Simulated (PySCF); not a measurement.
Gas-phase reaction: GeHCl + 2 HCl = GeHCl3 + H2

Energies from PySCF, thermal terms from the rigid-rotor harmonic-oscillator model, ideal gas at 1 bar. † marks an energy on the PBE0/def2-TZVP geometry and frequencies; other levels use their own. MP2 freezes the core. 6-31G* has spherical d functions here. All species are closed-shell singlets. B3LYP is the form with VWN-RPA correlation. Ge: all electrons, no relativistic terms. GeHCl: computed as isolated molecules; such fragments, hydroxides, amides, oligomers or adducts are transient or little studied in the gas. MP2 isn't extrapolated to the basis-set limit; its ΔH°(298 K) is -250.9 kJ in def2-SVP and -261.4 kJ in def2-TZVPP. The harmonic model lacks anharmonicity and excited electronic states, which grow with temperature; levels with a mode under 35 cm⁻¹ are left out.

```
level              ΔE electronic, kJ  ΔH°(298 K), kJ  ΔS°(298 K), J/K  ΔG°(600 K), kJ
-----------------  -----------------  --------------  ---------------  --------------
B3LYP/6-31G*                    -220            -216             -177            -112
BLYP/def2-TZVP†                 -188            -185             -178             -80
M06-2X/def2-TZVP†               -263            -260             -178            -155
MP2/def2-SVP†                   -254            -251             -178            -146
MP2/def2-TZVPP†                 -264            -261             -178            -156
PBE0/def2-QZVP†                 -228            -225             -178            -120
PBE0/def2-SVP†                  -238            -235             -178            -130
PBE0/def2-TZVP                  -236            -233             -178            -128
LDA/def2-TZVP†                  -254            -251             -178            -146
```
ΔH° is lowest at MP2/def2-TZVPP† and highest at BLYP/def2-TZVP†. No reference value is set beside these.
